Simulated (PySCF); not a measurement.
Method: PBE0-D4/def2-TZVP run with PySCF. Gas-phase values, no solvent. One relaxed conformer stands for a flexible species; it need not be the lowest. Excitations are Tamm–Dancoff values on a coarser integration grid. The basis has no diffuse functions, so Rydberg states are missing or too high.

Reference species (SMILES): `NC(O)=C=O` (neutral, multiplicity 1).

| Item | Result |
|---|---|
| LUMO | -1.01 eV |
| S1 excitation (TDA) | 3.07 eV |

Changed species: `O=C/N=C/O` (O–C–N–C torsion 34°, N–C–O–H torsion 2°).

Problem. What does the change do to the LUMO and S1 excitation (TDA)?

Solution. the LUMO falls by 0.43 eV, to -1.44 eV; the S1 excitation (TDA) rises by 1.30 eV, to 4.37 eV.
